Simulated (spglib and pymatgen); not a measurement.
```yaml
crystal:
  lattice:
    - [5.03710, 0.00000, 0.00000]
    - [0.00000, 8.43896, 0.00000]
    - [-4.30189, 0.00000, 7.49605]
  atoms:
    - { symbol: Zn, position: [0.95528, 0.86211, 0.37986] }
    - { symbol: Zn, position: [0.04472, 0.13789, 0.62014] }
    - { symbol: Zn, position: [0.04472, 0.36211, 0.12014] }
    - { symbol: Zn, position: [0.95528, 0.63789, 0.87986] }
    - { symbol: Zn, position: [0.00000, 0.50000, 0.50000] }
    - { symbol: Zn, position: [0.00000, 0.00000, 0.00000] }
    - { symbol: P, position: [0.66387, 0.19111, 0.19637] }
    - { symbol: P, position: [0.33613, 0.80889, 0.80363] }
    - { symbol: P, position: [0.33613, 0.69111, 0.30363] }
    - { symbol: P, position: [0.66387, 0.30889, 0.69637] }
    - { symbol: O, position: [0.81698, 0.35672, 0.25224] }
    - { symbol: O, position: [0.18302, 0.64328, 0.74776] }
    - { symbol: O, position: [0.18302, 0.85672, 0.24776] }
    - { symbol: O, position: [0.81698, 0.14328, 0.75224] }
    - { symbol: O, position: [0.80678, 0.08006, 0.35972] }
    - { symbol: O, position: [0.19322, 0.91994, 0.64028] }
    - { symbol: O, position: [0.19322, 0.58006, 0.14028] }
    - { symbol: O, position: [0.80678, 0.41994, 0.85972] }
    - { symbol: O, position: [0.31813, 0.19798, 0.12705] }
    - { symbol: O, position: [0.68187, 0.80202, 0.87295] }
    - { symbol: O, position: [0.68187, 0.69798, 0.37295] }
    - { symbol: O, position: [0.31813, 0.30202, 0.62705] }
    - { symbol: O, position: [0.72558, 0.36928, 0.55122] }
    - { symbol: O, position: [0.27442, 0.63072, 0.44878] }
    - { symbol: O, position: [0.27442, 0.86928, 0.94878] }
    - { symbol: O, position: [0.72558, 0.13072, 0.05122] }
```

Task: Convert this structure to an XYZ file.

Result: 
```xyz
26
Lattice="5.0371 0.0000 0.0000 0.0000 8.4390 0.0000 -4.3019 0.0000 7.4960" Properties=species:S:1:pos:R:3 pbc="T T T"
Zn     3.1777     7.2753     2.8474
Zn    -2.4425     1.1636     4.6486
Zn    -0.2916     3.0558     0.9006
Zn     1.0268     5.3831     6.5955
Zn    -2.1509     4.2195     3.7480
Zn     0.0000     0.0000     0.0000
P      2.4992     1.6128     1.4720
P     -1.7640     6.8262     6.0240
P      0.3869     5.8322     2.2760
P      0.3483     2.6067     5.2200
O      3.0301     3.0103     1.8908
O     -2.2949     5.4286     5.6052
O     -0.1439     7.2298     1.8572
O      0.8792     1.2091     5.6388
O      2.5164     0.6756     2.6965
O     -1.7811     7.7633     4.7996
O      0.3698     4.8951     1.0515
O      0.3654     3.5439     6.4445
O      1.0559     1.6707     0.9524
O     -0.3207     6.7682     6.5437
O      1.8303     5.8902     2.7956
O     -1.0950     2.5487     4.7004
O      1.2835     3.1163     4.1320
O     -0.5483     5.3226     3.3641
O     -2.6993     7.3358     7.1121
O      3.4345     1.1031     0.3839
```

Coordinates from mp-31005 of the Materials Project (computed, not measured). Analysis: spglib and pymatgen, 0.01 Å.
